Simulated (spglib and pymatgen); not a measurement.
## SrCuH₆O₅: a form to analyse

The cell below is in an arbitrary setting: basis, origin, orientation and order of atoms are not standard.

```
CELL_PARAMETERS angstrom
      2.59281    -0.62854     5.70360
      4.70372    -0.66237    -9.16281
     -4.54867     5.96016     2.72461
ATOMIC_POSITIONS crystal
  Cu 0.46710 0.61233 0.31640
  Cu 0.46710 0.61233 0.81640
  H  0.15330 0.24523 0.34340
  H  0.88750 0.97943 0.78940
  H  0.32880 0.17983 0.52960
  H  0.06770 0.94933 0.12910
  H  0.54050 0.94933 0.62910
  H  0.86650 0.27533 0.50370
  H  0.04670 0.24523 0.84340
  H  0.74040 0.17983 0.02960
  H  0.78090 0.97943 0.28940
  H  0.39370 0.27533 0.00370
  H  0.60540 0.04483 0.10320
  H  0.19380 0.04483 0.60320
  O  0.35620 0.11233 0.56640
  O  0.34030 0.76373 0.46760
  O  0.57800 0.11233 0.06640
  O  0.59390 0.46093 0.16520
  O  0.03750 0.46093 0.66520
  O  0.02660 0.32943 0.98170
  O  0.59240 0.89523 0.15110
  O  0.34180 0.32943 0.48170
  O  0.89670 0.76373 0.96760
  O  0.90760 0.89523 0.65110
  Sr 0.91650 0.61233 0.56640
  Sr 0.01770 0.61233 0.06640
```

Task: Reduce this cell to its standard setting and name the space group.

Result: Monoclinic, point group 2/m, Pearson symbol mP26; the primitive cell holds 26 atoms. Sites, in one of the equivalent choices of origin:

Space group P2/c (No. 13); a = 5.467 Å, b = 6.297 Å, c = 7.977 Å, α = γ = 90.00°, β = 107.79°

```tsv
atom	site	symmetry	x	y	z
Sr	2e	2	0.0000	0.4494	0.2500
Cu	2a	-1	0.0000	0.0000	0.0000
H	4g	1	0.6329	0.0533	0.1059
H	4g	1	0.4325	0.7058	0.1457
H	4g	1	0.3370	0.2636	0.0243
O	4g	1	0.2829	0.1576	0.4482
O	2f	2	0.5000	0.6109	0.2500
O	4g	1	0.1514	0.2782	0.0002
```

Coordinates from mp-555369 of the Materials Project (computed, not measured). Worked out with spglib and pymatgen to 0.01 Å.
